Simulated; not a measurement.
Species: C7H18OSi, SMILES `CC[Si](CC)(CC)OC` (charge 0, multiplicity 1).

### Question
Give a relaxed geometry from B3LYP-D3(BJ)/def2-SVP.

### Answer
One answer among several that fit: the end point of this relaxation, one of several conformers (outside a Z-matrix the atoms follow the SMILES, hydrogens last).
Z-matrix (Å, degrees):
```
Si
O 1 1.6846
C 2 1.4037 1 124.99
H 3 1.1022 2 109.03 1 -178.43
H 3 1.1070 4 107.73 2 122.08
H 3 1.1074 4 107.66 5 115.83
C 1 1.8797 2 104.57 3 -177.71
H 7 1.1041 1 107.55 2 -59.61
H 7 1.1051 8 105.78 1 115.74
C 7 1.5347 8 110.12 9 119.59
H 10 1.1013 7 110.82 8 63.74
H 10 1.1023 11 107.74 7 122.88
H 10 1.1026 11 107.24 12 115.16
C 1 1.8895 2 109.39 3 62.66
H 14 1.1051 1 108.42 2 179.73
H 14 1.1056 15 105.27 1 -115.38
C 14 1.5350 15 110.45 16 -118.91
H 17 1.1019 14 111.17 15 -178.99
H 17 1.1021 18 106.89 14 -121.79
H 17 1.1023 18 107.67 19 -115.00
C 1 1.8903 2 109.55 3 -58.23
H 21 1.1046 1 107.76 2 -49.36
H 21 1.1050 22 105.65 1 -115.95
C 21 1.5356 22 110.20 23 -118.74
H 24 1.1023 21 112.05 22 58.53
H 24 1.1024 25 107.18 21 122.59
H 24 1.1025 25 107.14 26 114.61
```
